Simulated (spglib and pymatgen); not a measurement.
Space group R-3m, hexagonal axes (No. 166); a = 3.0121 Å, b = 3.0121 Å, c = 36.8661 Å, α = 90.00°, β = 90.00°, γ = 120.00°

```tsv
atom	site	symmetry	x	y	z
Ti	6c	3m	0.0000	0.0000	0.3995
Ti	3a	-3m	0.0000	0.0000	0.0000
Ti	6c	3m	0.0000	0.0000	0.1998
C	3b	-3m	0.0000	0.0000	0.5000
N	6c	3m	0.0000	0.0000	0.0989
N	6c	3m	0.0000	0.0000	0.3001
```

### Question
Compute the powder pattern for neutron radiation (λ = 1.5401 Å).

### Answer
Simulated powder pattern, neutron, λ = 1.5401 Å (kinematic, ideal powder, no thermal factors, coherent scattering alone; the 30 strongest lines at most, above 1 %, up to 2θ = 90°):

```
2θ (°)  I/Imax (%)          hkl
------  ----------  -----------
7.19           2.0       (0003)
36.50          100   (0 1 -1 5)
36.52           33   (0 0 0 15)
42.40           15  (1 0 -1 10)
61.50          8.0   (1 1 -2 0)
61.53          7.9  (0 1 -1 20)
73.68           32   (2 0 -2 5)
73.69           65  (1 1 -2 15)
73.72           32  (1 0 -1 25)
77.55          5.9  (0 2 -2 10)
77.60          1.9   (0 0 0 30)
```

Structure: Materials Project mp-1217133, relaxed with DFT. By spglib and pymatgen, symprec 0.01 Å.
